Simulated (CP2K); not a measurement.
```
Ge
1.0
    4.02081     0.00000     0.00000
    2.01041     3.48213     0.00000
    2.01041     1.16071     3.28298
Ge
2
Cartesian
  0.00000   0.00000   0.00000
  2.01041   1.16071   0.82075
```

Method of the run: PBE, GPW, TZVP-MOLOPT-SR-GTH basis, GTH-PBE potentials (GTH_POTENTIALS) in CP2K 2026.2.

The set-up and first iterations of a CP2K log for Ge (Fd-3m, 2 atoms in the cell):

```
 GLOBAL| Method name                                                        CP2K
 GLOBAL| Project name                                                         ge
 GLOBAL| Run type                                                       CELL_OPT

 CELL| Volume [angstrom^3]:                                            45.964968
 CELL| Vector a [angstrom]:       4.021     0.000     0.000   |a| =     4.020814
 CELL| Vector b [angstrom]:       2.010     3.482     0.000   |b| =     4.020814
 CELL| Vector c [angstrom]:       2.010     1.161     3.283   |c| =     4.020814
 CELL| Angle (b,c), alpha [degree]:                                    60.000001
 CELL| Angle (a,c), beta  [degree]:                                    60.000001
 CELL| Angle (a,b), gamma [degree]:                                    60.000000
 CELL| Numerically orthorhombic:                                              NO
   [... lines left out ...]

 CELL| Volume [angstrom^3]:                                            45.964968
 CELL| Vector a [angstrom]:       4.021     0.000     0.000   |a| =     4.020814
 CELL| Vector b [angstrom]:       2.010     3.482     0.000   |b| =     4.020814
 CELL| Vector c [angstrom]:       2.010     1.161     3.283   |c| =     4.020814
 CELL| Angle (b,c), alpha [degree]:                                    60.000001
 CELL| Angle (a,c), beta  [degree]:                                    60.000001
 CELL| Angle (a,b), gamma [degree]:                                    60.000000
 CELL| Numerically orthorhombic:                                              NO
 CELL| Periodicity                                                           XYZ

 Extrapolation method: initial_guess

 Re-scaling the density matrix to get the right number of electrons
                  # Electrons              Trace(P)               Scaling factor
                            8                 8.000                        1.000

 Number of electrons:                                                          8
 Number of occupied orbitals:                                                  4
 Number of molecular orbitals:                                                 8

 Number of orbital functions:                                                 34
 Number of independent orbital functions:                                     34
 SCF WAVEFUNCTION OPTIMIZATION

  Step     Update method      Time    Convergence         Total energy    Change
     1 NoMix/Diag. 0.30E+00      -     0.38264607        -7.9192291340 -7.92E+00
     2 Broy./Diag. 0.30E+00      -     0.00732230        -7.7885939305  1.31E-01
     3 Broy./Diag. 0.30E+00      -     0.01727385        -7.8093976944 -2.08E-02
     4 Broy./Diag. 0.30E+00      -     0.00027857        -7.8413228727 -3.19E-02
     5 Broy./Diag. 0.30E+00      -     0.00040957        -7.8339734450  7.35E-03
     6 Broy./Diag. 0.30E+00      -     0.00003862        -7.8331814787  7.92E-04
```

Problem. How does the run end?

Solution. The relaxation ended unconverged. It gives no final result for the task that was set. The log goes on:

```
     7 Broy./Diag. 0.30E+00      -     0.00003355        -7.8335335479 -3.52E-04
     8 Broy./Diag. 0.30E+00      -     0.00000046        -7.8335753045 -4.18E-05
     9 Broy./Diag. 0.30E+00      -     0.00000101        -7.8335845444 -9.24E-06
    10 Broy./Diag. 0.30E+00      -     5.5636E-09        -7.8335852372 -6.93E-07
  *** SCF run converged in    10 steps ***

  Overlap energy of the core charge distribution:               0.00000001525746
  Self energy of the core charge distribution:                -16.71672840141500
  Core Hamiltonian energy:                                      3.95995731690514
  Hartree energy:                                               7.27700505183045
  Exchange-correlation energy:                                 -2.35376721191611
  Electronic entropic energy:                                  -0.00005200788025
  Fermi energy:                                                 0.16612521144402

  Total energy:                                                -7.83358523721830
  Total energy (extrapolated to T->0):                         -7.83355923327817

                     Mulliken Population Analysis

 #  Atom  Element  Kind  Atomic population                           Net charge
   [... lines left out ...]
  Fermi energy:                                                 0.16470281367770
  Total energy:                                                -7.83385136712540
 OPT| Pressure deviation [bar]                                  57498.4687293378
 OPT| Pressure tolerance [bar]                                    200.0000000000
 OPT| Pressure is converged                                                   NO
  Fermi energy:                                                 0.11898699212633
  Total energy:                                                -7.83740609687830
 OPT| Pressure deviation [bar]                                   1295.8426612541
 OPT| Pressure tolerance [bar]                                    200.0000000000
 OPT| Pressure is converged                                                   NO
   [... lines left out ...]
 OPT| **************************************************************************
 OPT| Estimated peak process memory after this step [MiB]                    669

 *** MAXIMUM NUMBER OF OPTIMIZATION STEPS REACHED ***
 ***        EXITING GEOMETRY OPTIMIZATION         ***

 write_final_structure: Optimization not yet converged, writing XYZ file anyway:
  ge-FINAL-1_60.xyz

 write_final_structure: Optimization not yet converged, writing CIF file anyway:
  ge-FINAL-1_60.cif

 write_final_structure: Done!
```

The starting cell has typed, rounded lattice constants, without a prior relaxation at this level. Its lattice was rescaled by up to half a per cent. Values carry the incompleteness of an atom-centred basis.

The run was DFT PBE, GPW, TZVP-MOLOPT-SR-GTH basis, GTH-PBE potentials (GTH_POTENTIALS). Main settings of its input:

CUTOFF: 800 Ry
REL_CUTOFF: 50 Ry
SMEAR/METHOD: FERMI_DIRAC
ELECTRONIC_TEMPERATURE: 116.05 K
KPOINTS/SCHEME: MONKHORST-PACK 3 3 3
XC_FUNCTIONAL: PBE
Ge/BASIS_SET: TZVP-MOLOPT-SR-GTH-q4
Ge/POTENTIAL: GTH-PBE-q4
METHOD: GPW
EPS_DEFAULT: 1e-10
EXTRAPOLATION: USE_GUESS
NGRIDS: 5
